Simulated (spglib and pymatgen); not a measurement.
## Cs₂TlInCl₆ structure problem

Space group Fm-3m (No. 225); a = b = c = 11.256 Å, α = β = γ = 90.00°

```
atom  site  symmetry       x       y       z
----  ----  --------  ------  ------  ------
Cs      8c      -43m  0.2500  0.2500  0.2500
Tl      4b      m-3m  0.5000  0.5000  0.5000
In      4a      m-3m  0.0000  0.0000  0.0000
Cl     24e      4m.m  0.0000  0.0000  0.2270
```

Treat the ions as point charges Cs +1, Tl +1, In +3, Cl -1: what are the Madelung potentials and the lattice sum per formula unit?

Ewald energy -72.47 eV per Cs2TlInCl6 (-6992 kJ/mol). Potentials: Cs (8c) -6.86 V, Tl (4b) -9.43 V, In (4a) -22.80 V, Cl (24e) 8.90 V (zero of potential: the cell average). This is the point-charge term alone, without repulsion, polarisation or covalency.

Coordinates from mp-1112490 of the Materials Project (computed, not measured). By spglib and pymatgen, symprec 0.01 Å.
